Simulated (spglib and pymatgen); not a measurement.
An unreduced description of a crystal follows.

```xyz
8
Lattice="-7.5331 5.5320 -4.7769 -9.4727 -2.5000 1.6957 -7.2502 6.6120 -1.6041" Properties=species:S:1:pos:R:3 pbc="T T T"
Br    -8.8313     4.4547    -3.8655
Br   -11.2750     6.6834    -4.4062
Br   -11.2742     2.4287    -1.1752
Br   -13.7179     4.6574    -1.7159
Br   -17.5548     5.0260    -3.2821
Br   -14.4670     1.5861    -0.6037
V     -9.2546     6.7614    -2.8301
V    -20.5447     8.9628    -4.3555
```

Problem. What is the symmetry of this crystal? Give space group, standard cell and sites.

Solution. Hexagonal, point group 6/mmm, Pearson symbol hP8; the primitive cell holds 8 atoms. Sites, in one of the equivalent choices of origin:

Space group P6₃/mmc (No. 194); a = 9.943 Å, b = 9.943 Å, c = 3.363 Å, α = 90.00°, β = 90.00°, γ = 120.00°

| atom | site | symmetry | x | y | z |
|---|---|---|---|---|---|
| V | 2d | -6m2 | 0.6667 | 0.3333 | 0.2500 |
| Br | 6h | mm2 | 0.2210 | 0.4420 | 0.2500 |

Structure: Materials Project mp-865473, relaxed with DFT. Worked out with spglib and pymatgen to 0.01 Å.
